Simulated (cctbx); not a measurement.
# What resolution and counting buy: Ce12GaSn4Pb3

Space group I4/mcm (no. 140), a = 12.1400 Å, b = 12.1400 Å, c = 16.4310 Å, α = 90.00°, β = 90.00°, γ = 90.00°.

```csv
atom,mult.,x,y,z,Ueq (Å²)
Pb1,8,0.1207,0.3793,1/2,0.0079
Pb2,4,0,0,1/4,0.0055
Ce1,32,0.1987,0.0587,0.1379,0.0076
Ce2,8,1/2,0,0.3523,0.0065
Ce3,8,0.1673,0.3327,0,0.0064
Sn1,16,0.1727,0.3273,0.2015,0.0114
Ga1,4,0,0,0,0.0091
```

This is a model crystal, built by substitution and not relaxed, with assumed displacement parameters.

Five simulated data sets (cctbx; Mo Kα, λ = 0.71073 Å; 4 % proportional error) differ in resolution or exposure (noise floor 8 counts in the first three, 8 in the last two). Each is refined with the right model, isotropic at 1.1 Å and anisotropic otherwise. How do the figures of merit and the uncertainties move?

| d min (Å) | top counts | ⟨I/σ⟩ (unmerged, absences included) | unique | param. (scale apart) | Rint | R1 | GooF | largest s.u. xyz (fractional) | s.u. U of Ga1 (Å²) | largest error (Å) |
| --- | --- | --- | --- | --- | --- | --- | --- | --- | --- | --- |
| 1.1 | 40000 | 7.8 | 276 | 15 | 0.034 | 0.0119 | 2.19 | 0.00006 | 0.0007 | 0.0014 |
| 0.84 | 40000 | 7.1 | 603 | 31 | 0.035 | 0.0072 | 0.94 | 0.00001 | 0.0002 | 0.0003 |
| 0.6 | 40000 | 6.2 | 1593 | 31 | 0.038 | 0.0081 | 0.96 | 0.00001 | 0.0001 | 0.0002 |
| 0.75 | 300 | 0.5 | 833 | 31 | 0.454 | 0.0685 | 0.94 | 0.00027 | 0.0036 | 0.0062 |
| 0.75 | 3000 | 2.6 | 833 | 31 | 0.090 | 0.0193 | 0.94 | 0.00005 | 0.0006 | 0.0010 |

GooF reaches 2.19 where the model lacks something that the data hold (anisotropy at the isotropic level, for one). The s.u. of U for Ga1 goes 0.0007, 0.0002, 0.0001 Å² with resolution and 0.0036, 0.0006 Å² with exposure.

The 1.1 Å row also differs in its displacement model, so it isn't a clean test of resolution.

Hardware for the 0.6 Å refinement: 1.1 s on 1 thread of Arm Neoverse N1, on a shared host, peak memory 0.11 GiB.

[Logs are printed without paths, hosts, clocks, repeated set-up lines and the standing remarks that a program may print on its own settings, such as how far it seeks lower states.]
